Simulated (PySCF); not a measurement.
Gas-phase reaction: 6 SiH2F ⇌ i-Si4H10 + 2 F2 + 2 SiHF

Energies from PySCF, thermal terms from the rigid-rotor harmonic-oscillator model, ideal gas at 1 bar. † marks an energy on the PBE0/def2-TZVP geometry and frequencies; other levels use their own. Open shells (unrestricted): SiH2F (multiplicity 2); the rest are closed-shell singlets. SiH2F, SiHF: computed as isolated molecules; such fragments, hydroxides, amides, oligomers or adducts are transient or little studied in the gas.

BLYP/def2-TZVP† gives ΔH°(298 K) = 908 kJ.

**Question.** What do PBE/def2-SVP, HF/def2-TZVP†, M06-2X/def2-TZVP† give?

**Answer.** PBE/def2-SVP: 778 kJ; HF/def2-TZVP†: 1314 kJ; M06-2X/def2-TZVP†: 1011 kJ. For scale, ΔH°(298 K) is 908 kJ at this level, 877 kJ at ωB97M-V/def2-TZVP†, and runs from 778 to 1314 kJ over the 17 levels computed.
